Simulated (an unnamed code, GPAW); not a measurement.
An unnamed-code input for a self-consistent single point of LiAg3 (P1, 4 atoms in the cell) (DFT, PBEsol, plane waves, PAW files made with PBE):

Input for the unnamed code:
```yaml
# LiAg3
crystal:
  lattice:
    - [-1.981482, 1.981482, 3.969299]
    - [1.981482, -1.981482, 3.969299]
    - [1.981482, 1.981482, -3.969299]
  atoms:
    - { symbol: Li, position_ang: [-0.029768, -0.009969, 0.067633] }
    - { symbol: Ag, position_ang: [0.030384, 1.991536, 1.962747] }
    - { symbol: Ag, position_ang: [2.028909, -0.018608, 1.965490] }
    - { symbol: Ag, position_ang: [-0.048045, 0.018525, 3.942725] }
kpoints:
  mp_grid: { grid: [5, 5, 6] }
hamiltonian:
  xc: pbesol
  pseudopotentials: { paw: { folder: ./paw }, kind: paw }
scf:
  occupations: { method: gaussian, width: 0.02 Ry }
output:
  forces: true
  eigenvalues: true
  stress: true
```

**Question.** Give the GPAW input for the same structure, mesh, smearing and functional.

**Answer.** This is the input that was run; spellings and numerical settings could be chosen otherwise.

```python
from ase import Atoms
from ase.units import GPa
from gpaw import GPAW

atoms = Atoms(['Li', 'Ag', 'Ag', 'Ag'],
              cell=[[-1.981482, 1.981482, 3.969299],
                    [1.981482, -1.981482, 3.969299],
                    [1.981482, 1.981482, -3.969299]],
              scaled_positions=[[0.006004, 0.001008, -0.010027],
                                [0.749778, 0.254908, 0.510204],
                                [0.242891, 0.759554, 0.507272],
                                [0.501327, 0.484529, -0.007449]],
              pbc=True)

calc = GPAW(mode={'name': 'pw', 'ecut': 600},
            xc='PBEsol',
            kpts={'size': (5, 5, 6), 'gamma': True},
            occupations={'name': 'methfessel-paxton', 'width': 0.272, 'order': 0},
            nbands=-10,
            convergence={'forces': 0.001},
            symmetry={'symmorphic': False, 'tolerance': 0.0005},
            maxiter=100,
            txt='-')

atoms.calc = calc

energy = atoms.get_potential_energy()
print('Energy (eV):', round(energy, 6))
forces = atoms.get_forces()
print('Forces (eV/Ang):')
print(forces.round(5))
stress = atoms.get_stress()
print('Stress (GPa, Voigt):', (stress / GPa).round(4))
```

Basis, cutoffs, solver keys and any potentials are the target program's own. This input uses DFT PBEsol, plane waves, GPAW PAW datasets PBEsol (made by gpaw-setup). The width in Ry is rounded to four decimals.

The starting cell comes from a database of computed structures (which also holds hypothetical and non-ambient phases and stackings), without a prior relaxation at this level. Its atoms were displaced at random from the sites of space group no. 139. For this run, on top of that: lattice scaled by 0.98.
